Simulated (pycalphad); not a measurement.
An equivalent pycalphad script:

```python
from pycalphad import Database, equilibrium, calculate, variables as v
import numpy as np
db = Database('COST507.tdb')
comps = ['AL', 'CU', 'VA']
phases = ['ALCU_DELTA', 'ALCU_EPSILON', 'ALCU_ETA', 'ALCU_PRIME', 'ALCU_THETA', 'ALCU_ZETA', 'BCC_A2', 'FCC_A1', 'GAMMA_D83', 'GAMMA_H', 'LIQUID']
eq = equilibrium(db, comps, phases, {v.X('CU'): 0.4485, v.T: np.arange(2050, 499, -40), v.P: 101325, v.N: 1}, output=['HM', 'SM'])
```

Source of the numbers: pycalphad with the COST 507 light-alloy database (1999); pressure 1 atm. These are 1990s assessments: newer ones move some temperatures and phases. Phase fractions are per mole of atoms.

Results at three of the temperatures:

```
T = 1810.00 K, P = 101325 Pa, N = 1 mol of atoms
G = -133741 J/mol, H = 40950 J/mol, S = 96.51 J/(mol K)  (SER reference)
chemical potentials (J/mol): Al -125813, Cu -143489
phase             fraction      x(Al)      x(Cu)
LIQUID              1.0000     0.5515     0.4485
```

```
T = 1610.00 K, P = 101325 Pa, N = 1 mol of atoms
G = -114798 J/mol, H = 34685 J/mol, S = 92.85 J/(mol K)  (SER reference)
chemical potentials (J/mol): Al -106713, Cu -124739
phase             fraction      x(Al)      x(Cu)
LIQUID              1.0000     0.5515     0.4485
```

```
T = 810.00 K, P = 101325 Pa, N = 1 mol of atoms
G = -49891 J/mol, H = -4880 J/mol, S = 55.57 J/(mol K)  (SER reference)
chemical potentials (J/mol): Al -34648, Cu -68633
phase             fraction      x(Al)      x(Cu)
ALCU_ETA            0.6809     0.4963     0.5037
ALCU_THETA          0.3191     0.6693     0.3307
```

Changes of the phase set, refined by bisection:

```tsv
T (°C)	phases above	phases below
774.1	LIQUID	ALCU_EPSILON + LIQUID
624.9	ALCU_EPSILON + LIQUID	ALCU_ETA + LIQUID
595.9	ALCU_ETA + LIQUID	ALCU_ETA + ALCU_THETA
```

Database names, with the compositions (at.%) that they take in these runs: ALCU_EPSILON: Cu 54-56 Al 44-46; ALCU_ETA: Cu 50 Al 49; ALCU_THETA: Al 67 Cu 33.
